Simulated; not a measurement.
# AgCuO2: which shell does photoemission see at 21.2 and 40.8 eV? (LDA)

The valence band of AgCuO2 mixes several shells. Work out by hand which one leads the spectrum's area at each photon energy.

Filled states come from the projected DOS of the program (LDA+U, plane waves); cross sections σ and asymmetry parameters β are those of free atoms in a Dirac–Hartree–Slater calculation. A shell's area is states × σ × angular factor, which is 1 − β·P₂(cos θ)/2 for unpolarised light, with θ = 45° from the beam and P₂ = 0.250.

**At 21.2 eV** (states counted from 11.2 eV below the zero; other shells add 0.046 to the products' sum of 101):

```
shell  filled states a cell  cross section (Mb an electron)      β  angular factor  product  share by hand (%)  share in the simulated spectrum (%)
Ag 4d                 19.34                            1.87  -0.30            1.04     37.5                 37                                   37
Cu 3d                 18.42                           0.796  -0.20            1.03       15                 15                                   15
 O 2p                 19.60                            2.73   0.81            0.90       48                 48                                   48
```

**At 40.8 eV** (states counted from 20.2 eV below the zero; other shells add 2.3 to the products' sum of 113):

| shell | filled states a cell | cross section (Mb an electron) | β | angular factor | product | share by hand (%) | share in the simulated spectrum (%) |
| --- | --- | --- | --- | --- | --- | --- | --- |
| Ag 4d | 19.43 | 3.6 | 0.46 | 0.94 | 65.9 | 58 | 58 |
| Cu 3d | 18.73 | 0.999 | 0.10 | 0.99 | 18.5 | 16 | 16 |
| O 2p | 19.66 | 1.6 | 1.32 | 0.84 | 26.3 | 23 | 23 |

O 2p leads at 21.2 eV and Ag 4d at 40.8 eV. Between the two energies σ of O 2p changes by a factor 0.59 and that of Ag 4d by 1.9, so their ratio moves 3.3-fold in favour of the second. The simulated spectrum uses the same rule on the energy-resolved DOS, so the two share columns agree within a few points.

Only crystals where the two columns agree within 4 points and the lead is clear are worked in this form. Free-atom cross sections ignore the solid's final states, no escape depth or background enters, and the count of states a shell hangs on the projection.

Cost of the run (SCF, states at listed k-points, bands and DOS, LDA+U, spin-polarised, CuAgO2, 8 atoms, k-mesh 6×8×4, cutoff 420 eV, dense mesh 6×12×6): 4.5 min of wall time on 4 threads of Arm Neoverse V1, shared host.

[Logs are printed without paths, hosts, clocks, repeated set-up lines and the standing remarks that a program may print on its own settings, such as how far it seeks lower states.]
